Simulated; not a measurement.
Worked example: self-consistent single point of a sheet of SnSe₂ (3 atoms in the cell) in the unnamed code.

Method: PBE (plane waves, PAW; the unnamed code).

```
CELL_PARAMETERS angstrom
      3.81246     0.00000     0.00000
     -1.90623     3.30169     0.00000
      0.00000     0.00000    17.09974
ATOMIC_POSITIONS crystal
  Sn 0.99910 0.98688 0.50141
  Se 0.33572 0.67534 0.58580
  Se 0.66518 0.33778 0.41279
```

Reference input (self-consistent single point, DFT, PBE, plane waves, default PAW files): kpoints.mp_grid.grid = 5 5 1; hamiltonian.xc = pbe; hamiltonian.pseudopotentials = {kind: paw} (the program's default PAW files); scf.occupations.method = gaussian; scf.occupations.width = 0.0073 Ry. This run's input differs from it in these lines:

Input for the unnamed code:
```diff
@@ -11,3 +11,3 @@
 kpoints:
-  mp_grid: { grid: [5, 5, 1] }
+  mp_grid: { grid: [4, 4, 1] }
 hamiltonian:
```

The program printed (abridged):

```
SCF iter   1: F=—  HF=-16963.056100 eV  |F-HF|=—  |Δ(HF+E_count)|=         —  Δρ=1.12e-3  dr2=6.77e-3  ethr=1.77e-3  ⟨swp⟩=7.9  Hψ=1316  notcnv=0
all-band conjugate gradients solve this SCF's bands
preconditioner: auto → Resta (q_TF=auto, 2.110 Å⁻¹)
SCF iter   2: F=—  HF=-16963.056359 eV  |F-HF|=—  |Δ(HF+E_count)|=   2.59e-4  Δρ=7.36e-4  dr2=4.91e-3  ethr=1.47e-5  ⟨swp⟩=2.8  Hψ=626  notcnv=0  defer=7
   [... lines left out ...]
SCF iter   5: F=—  HF=-16963.056441 eV  |F-HF|=—  |Δ(HF+E_count)|=   1.42e-4  Δρ=8.77e-5  dr2=1.72e-5  ethr=3.39e-7  ⟨swp⟩=2.0  Hψ=334  notcnv=0  defer=7
SCF iter   6: F=—  HF=-16963.056462 eV  |F-HF|=—  |Δ(HF+E_count)|=   2.10e-5  Δρ=4.44e-5  dr2=6.20e-6  ethr=3.73e-8  ⟨swp⟩=2.0  Hψ=503  notcnv=0  defer=7
SCF iter   7: F=—  HF=-16963.056459 eV  |F-HF|=—  |Δ(HF+E_count)|=   2.93e-6  Δρ=1.01e-5  dr2=2.06e-7  ethr=1.35e-8  ⟨swp⟩=2.0  Hψ=400  notcnv=0  defer=7
SCF iter   8: F=-16963.056459 eV  HF=-16963.056459 eV  |F-HF|=9.24e-10  |Δ(HF+E_count)|=   1.19e-7  Δρ=1.51e-6  dr2=5.56e-9  ethr=2.17e-10  ⟨swp⟩=12.0  Hψ=1327  notcnv=0
SCF 1 converged in 8 iterations: F = -16963.056459 eV  dr2 = 5.56e-9
Free energy (F): -16963.056459 eV
Internal energy: -16963.056459 eV  (E = F + TS)
E sigma→0 (E₀):  -16963.056459 eV
Fermi energy:    -0.592061 eV
--- Forces (eV/Å), atoms counted from 1 ---
  atom   1  Sn    -0.25484061     0.49659954    -0.66077594
  atom   2  Se     0.15183131    -0.29262889     1.69005331
  atom   3  Se     0.10301011    -0.20397199    -1.02926462
--- Stress (GPa, compression-positive) ---
        2.602601      -0.041094       0.046889
       -0.041094       2.485179      -0.084233
        0.046889      -0.084233       2.976089
  P = ⅓ Tr σ = 2.6880 GPa (26.880 kbar)
  The stress holds the Pulay correction. Without it, at fixed plane waves, as pw.x and ABINIT print it: P = 2.6734 GPa
```

The run converged in 8 iterations. Against the reference run the free energy rises by 24.0 meV/atom, the largest force goes from 1.762 to 1.722 eV/Å and the gap on the mesh goes from 1.253 to 1.101 eV.

The starting cell was generated: these elements placed on a structure prototype, without a prior relaxation; it need not be a known phase or ordering of this composition. Its atoms were displaced at random. Forces in this geometry exceed 1 eV/Å.
